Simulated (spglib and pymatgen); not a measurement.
# MoSeS in P-3m1

Space group P-3m1 (No. 164); a = b = 3.250 Å, c = 35.862 Å, α = β = 90.00°, γ = 120.00°

```csv
atom,site,symmetry,x,y,z
Mo,2d,3m.,0.6667,0.3333,0.2813
Mo,2d,3m.,0.3333,0.6667,0.0946
Se,2d,3m.,0.6667,0.3333,0.0478
Se,2d,3m.,0.6667,0.3333,0.1414
S,2d,3m.,0.3333,0.6667,0.3240
S,2d,3m.,0.3333,0.6667,0.2386
```

The cell is strained by +2 % along [100]; perpendicular directions and fractional coordinates are kept.

Q: Give the symmetry of the changed crystal and its independent sites.

A: Monoclinic, point group 2/m (order 4, from 12), Pearson symbol mS24. Geometry alone; nothing is said of energy. Sites in one of the equivalent settings:

Space group C2/m (No. 12); a = 5.629 Å, b = 3.315 Å, c = 35.862 Å, α = β = γ = 90.00°

```json
[
 {"atom": "Mo", "site": "4i", "symmetry": "m", "x": "0.1667", "y": "0.5000", "z": "0.2813"},
 {"atom": "Mo", "site": "4i", "symmetry": "m", "x": "0.3333", "y": "0.0000", "z": "0.0946"},
 {"atom": "Se", "site": "4i", "symmetry": "m", "x": "0.1667", "y": "0.5000", "z": "0.0478"},
 {"atom": "Se", "site": "4i", "symmetry": "m", "x": "0.1667", "y": "0.5000", "z": "0.1414"},
 {"atom": "S", "site": "4i", "symmetry": "m", "x": "0.3333", "y": "0.0000", "z": "0.3240"},
 {"atom": "S", "site": "4i", "symmetry": "m", "x": "0.3333", "y": "0.0000", "z": "0.2386"}
]
```

Coordinates from mp-1027492 of the Materials Project (computed, not measured). Analysis: spglib and pymatgen, 0.01 Å.
